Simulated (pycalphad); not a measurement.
All values are pycalphad results on the COST 507 light-alloy database (1999) (1 atm), not direct measurements. The data set is of 1999 and partly superseded. Phase fractions are per mole of atoms. Kinetics are ignored, which matters at the lower temperatures.

Q: Give the equilibrium state of Ti-44.8Fe (at.%) at 277 °C.

A: 
```
T = 550.00 K, P = 101325 Pa, N = 1 mol of atoms
G = -37100 J/mol, H = -10034 J/mol, S = 49.21 J/(mol K)  (SER reference)
chemical potentials (J/mol): Ti -19135, Fe -59236
phase             fraction      x(Ti)      x(Fe)
FETI                0.8960     0.5000     0.5000
HCP_A3              0.1040     1.0000   5.24e-06
```

Q: Give the equilibrium state of Ti-44.8Fe (at.%) at 1027 °C.

A: FETI, fraction 0.817, with 50.0 Fe at.%; bcc, fraction 0.183, with 21.6 Fe at.%.

Database names, with the compositions (at.%) that they take in these runs: FETI: Ti 50 Fe 50. HCP_A3 is hcp.
